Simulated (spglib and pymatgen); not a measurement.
Space group P2₁ (No. 4); a = 6.030 Å, b = 5.700 Å, c = 8.198 Å, α = γ = 90.00°, β = 102.60°

```tsv
atom	site	symmetry	x	y	z
Y	2a	1	0.3452	0.8017	0.3138
Zr	2a	1	0.8122	0.2922	0.2254
F	2a	1	0.4580	0.1067	0.4769
F	2a	1	0.0727	0.0691	0.2302
F	2a	1	0.0488	0.5483	0.2409
F	2a	1	0.4559	0.0082	0.7887
F	2a	1	0.2439	0.8020	0.0247
F	2a	1	0.1341	0.7964	0.5233
F	2a	1	0.3799	0.4989	0.7834
```

Q: Decompose the zone-centre vibrations into irreducible representations and say which are IR or Raman active.

A: Point group 2, 18 atoms in the primitive cell, 54 modes. Γ = 27A + 27B. Acoustic: A + 2B. IR active: 26A + 25B. Raman active: 26A + 25B. Silent: none. (Labels as in phonopy's character tables, standard setting.)

Structure: Materials Project mp-1207624, relaxed with DFT. (spglib and pymatgen; tolerance 0.01 Å.)
